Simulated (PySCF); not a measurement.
Computed with PySCF with PBE0-D3(BJ)/def2-TZVP // PBE-D3(BJ)/def2-SVP. Isolated molecules, 0 K electronic values unless said otherwise. One relaxed conformer stands for a flexible species; it need not be the lowest. Delta-SCF ions had no search for a lower state. Excitations are Tamm–Dancoff values on a coarser integration grid. The basis has no diffuse functions, so Rydberg states are missing or too high.

Reference species (SMILES): `[F][GeH2][F]` (neutral, multiplicity 1).

The LUMO is -0.11 eV, the HOMO–LUMO gap is 9.96 eV and the T1 excitation (TDA) is 7.53 eV. The vertical ionisation energy (Delta-SCF) is 12.61 eV.

Changed species: `[F][GeH2][GeH2][GeH2][GeH2][GeH2][GeH2][F]` (n = 6; the reference has n = 1).

What does the change do to the LUMO, HOMO–LUMO gap, T1 excitation (TDA) and vertical ionisation energy (Delta-SCF)?

the LUMO falls by 1.51 eV, to -1.62 eV; the HOMO–LUMO gap decreases by 4.04 eV, to 5.92 eV; the T1 excitation (TDA) decreases by 3.08 eV, to 4.45 eV; the vertical ionisation energy (Delta-SCF) falls by 3.75 eV, to 8.86 eV.
